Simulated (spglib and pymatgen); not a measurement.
**La7Ru3: a form to analyse**

The cell below is in an arbitrary setting: basis, origin, orientation and order of atoms are not standard.

```
La7Ru3
1.0
    6.73121    11.44006    21.07334
   -0.89094    -7.28043     6.84497
    4.82874     2.02330    -5.24884
La Ru
28 12
Direct
  0.88468   0.66152   0.30991
  0.02326   0.63001   0.69667
  0.11410   0.95974   0.73667
  0.24939   0.16778   0.31327
  0.02326   0.49125   0.05791
  0.32470   0.62852   0.98573
  0.52326   0.13001   0.53641
  0.67408   0.99274   0.06085
  0.52326   0.99125   0.89765
  0.61410   0.66152   0.03933
  0.61410   0.45974   0.33755
  0.17408   0.49274   0.19933
  0.74939   0.66778   0.44761
  0.97552   0.99125   0.34991
  0.47552   0.49125   0.51017
  0.32470   0.49274   0.34995
  0.24939   0.95348   0.59897
  0.38468   0.16152   0.70903
  0.82470   0.99274   0.21147
  0.88468   0.45974   0.60813
  0.38468   0.95974   0.00725
  0.17408   0.62852   0.83511
  0.97552   0.13001   0.98867
  0.47552   0.63001   0.14893
  0.82470   0.12852   0.84725
  0.11410   0.16152   0.43845
  0.67408   0.12852   0.69663
  0.74939   0.45348   0.73331
  0.90443   0.83922   0.83640
  0.74939   0.28197   0.22543
  0.24939   0.33929   0.82115
  0.74939   0.83929   0.28275
  0.24939   0.78197   0.76383
  0.59435   0.83922   0.52632
  0.59435   0.28204   0.46914
  0.09435   0.33922   0.26736
  0.90443   0.28204   0.77922
  0.40443   0.33922   0.57744
  0.09435   0.78204   0.21018
  0.40443   0.78204   0.52026
```

Q: What is the symmetry of this crystal? Give space group, standard cell and sites.

A: Orthorhombic, point group mmm, Pearson symbol oP40; the primitive cell holds 40 atoms. Sites, in one of the equivalent choices of origin:

Space group Pnma (No. 62); a = 7.414 Å, b = 23.776 Å, c = 6.760 Å, α = 90.00°, β = 90.00°, γ = 90.00°

| atom | site | symmetry | x | y | z |
|---|---|---|---|---|---|
| La | 8d | 1 | 0.3192 | 0.1747 | 0.1821 |
| La | 8d | 1 | 0.3301 | 0.0239 | 0.1806 |
| La | 4c | .m. | 0.1828 | 0.2500 | 0.6428 |
| La | 8d | 1 | 0.0504 | 0.6147 | 0.1491 |
| Ru | 4c | .m. | 0.0192 | 0.2500 | 0.0287 |
| Ru | 8d | 1 | 0.1205 | 0.0950 | 0.4714 |

Structure: Materials Project mp-1202486, relaxed with DFT. (spglib and pymatgen; tolerance 0.01 Å.)
